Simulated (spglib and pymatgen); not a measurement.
```
ErFeB4
1.0
    5.85762     0.00000     0.00000
    0.00000    11.31907     0.00000
    0.00000     0.00000     3.35497
Er Fe B
4 4 16
Direct
  0.62744   0.34968   0.00000
  0.37256   0.65032   0.00000
  0.12744   0.15032   0.00000
  0.87256   0.84968   0.00000
  0.63442   0.08888   0.00000
  0.36558   0.91112   0.00000
  0.13442   0.41112   0.00000
  0.86558   0.58888   0.00000
  0.78362   0.18383   0.50000
  0.21638   0.81617   0.50000
  0.28362   0.31617   0.50000
  0.71638   0.68383   0.50000
  0.86169   0.03171   0.50000
  0.13831   0.96829   0.50000
  0.36169   0.46829   0.50000
  0.63831   0.53171   0.50000
  0.88930   0.45390   0.50000
  0.11070   0.54610   0.50000
  0.38930   0.04610   0.50000
  0.61070   0.95390   0.50000
  0.97665   0.30973   0.50000
  0.02335   0.69027   0.50000
  0.47665   0.19027   0.50000
  0.52335   0.80973   0.50000
```

Question: Compute the reciprocal basis b1, b2, b3 (a_i·b_j = 2π δ_ij).

Answer: rows in 1/Å:
```
1.0727  0.0000  0.0000
0.0000  0.5551  0.0000
0.0000  0.0000  1.8728
```

Zone volume 1.115 Å⁻³.

Question: Reduce the Γ-centred 8×4×14 Monkhorst–Pack mesh by symmetry and time reversal: how many points are left?

Answer: 120 of 448.

Coordinates from mp-1191434 of the Materials Project (computed, not measured). Worked out with spglib and pymatgen to 0.01 Å.
